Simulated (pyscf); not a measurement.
## Four-centre exchange: H₃Si–O–SnH₃ + hydrogen bromide (HBr) → silanol (HO–SiH₃) + Br–SnH₃

Gas phase, singlet surface, charge 0. Bonds broken: O2–Sn3, Br10–H11. Bonds formed: O2–H11, Sn3–Br10. Optimised with ωB97X-D3(BJ)/def2-SVP in PySCF.

Transition state (Å):

```xyz
11

Si    -1.7117     0.7519     0.2812
O     -0.1675     0.5866     0.9497
Sn     1.6996     0.1593     0.1487
H     -2.0966    -0.5195    -0.3898
H     -2.6380     1.0616     1.3992
H     -1.6959     1.8552    -0.7172
H      2.1627    -1.3719     0.6897
H      1.1606     0.1051    -1.4800
H      2.6982     1.4937     0.4195
Br     1.3051     0.5308     3.3467
H      0.1860     0.6272     2.1080
```

One imaginary mode, 447i cm⁻¹; descent along it reached the two sides named, in the forms told below.

| bond | change | reactant side (Å) | saddle | product side |
|---|---|---|---|---|
| O2–Sn3 | breaks | 2.011 | 2.076 | 3.5 |
| Br10–H11 | breaks | 1.455 | 1.672 | 2.464 |
| O2–H11 | forms | 1.718 | 1.212 | 0.966 |
| Sn3–Br10 | forms | 3.7 | 3.2 | 2.504 |

Electronic energies relative to the separated reactants (kcal/mol):

```csv
level,barrier,reaction energy,reverse barrier
ωB97X-D3(BJ)/def2-TZVP,-2.9,-19.2,16.4
PBE/def2-TZVP,-3.4,-17.6,14.2
r²SCAN/def2-TZVP,-3.8,-17.1,13.3
B3LYP-D3(BJ)/def2-TZVP,-3.1,-16.6,13.5
PBE0-D3(BJ)/def2-TZVP,-4.3,-18.4,14.1
M06-2X/def2-TZVP,-4.0,-16.8,12.8
ωB97M-D3(BJ)/def2-TZVP,-0.7,-16.8,16.1
HF/def2-TZVP,9.8,-18.8,28.5
```

With ωB97M-D3(BJ)/def2-TZVP energies and thermal terms (ideal gas, 1 atm, RRHO with modes under 100 cm⁻¹ raised to 100, one conformer, R ln 2 for chiral ones without a mode under 150 cm⁻¹), in kcal/mol:

```csv
T (K),ΔH‡,ΔG‡,ΔH,ΔG
298,-1.3,9.2,-15.0,-15.3
600,-1.2,19.9,-15.4,-15.5
900,-0.8,30.4,-15.8,-15.4
1200,-0.4,40.8,-16.3,-15.2
```

On the reactant side the descent ends in a complex, 6.4 kcal/mol under the separated species and 3.5 kcal/mol under the saddle at ωB97X-D3(BJ)/def2-TZVP. On the product side the descent ends in a complex (not fully relaxed), 5.3 kcal/mol under the separated species and 21.6 kcal/mol under the saddle at ωB97X-D3(BJ)/def2-TZVP. At ωB97X-D3(BJ)/def2-TZVP, PBE, r²SCAN, B3LYP-D3(BJ), PBE0-D3(BJ), M06-2X, ωB97M-D3(BJ) the saddle lies under the separated reactants, which points to a path from their complex (located at ωB97X-D3(BJ) alone). One saddle was located; it need not be the lowest between these sides. Elements up to Kr have no core potential and no relativistic terms here. Elements past Kr carry the def2 core potentials, without spin-orbit coupling.
